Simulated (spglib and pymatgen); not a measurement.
Space group Pnma (No. 62); a = 9.782 Å, b = 3.294 Å, c = 11.577 Å, α = β = γ = 90.00°

```
atom  site  symmetry       x       y       z
----  ----  --------  ------  ------  ------
Ca      4c       .m.  0.2460  0.2500  0.6487
Lu      4c       .m.  0.0792  0.2500  0.3901
Lu      4c       .m.  0.0746  0.2500  0.8861
O       4c       .m.  0.2897  0.2500  0.3205
O       4c       .m.  0.3719  0.2500  0.0229
O       4c       .m.  0.0174  0.7500  0.2842
O       4c       .m.  0.0788  0.2500  0.0779
```

Primitive lattice vectors (Å):
```
 9.7823   0.0000   0.0000
 0.0000   3.2941   0.0000
 0.0000   0.0000  11.5772
```

Compute the reciprocal basis b1, b2, b3 (a_i·b_j = 2π δ_ij).

rows in 1/Å:
```
0.6423  0.0000  0.0000
0.0000  1.9074  0.0000
0.0000  0.0000  0.5427
```

Zone volume 0.6649 Å⁻³.

Reduce the Γ-centred 4×10×3 Monkhorst–Pack mesh by symmetry and time reversal: how many points are left?

36 of 120.

Structure: Materials Project mp-504539, relaxed with DFT. Analysis: spglib and pymatgen, 0.01 Å.
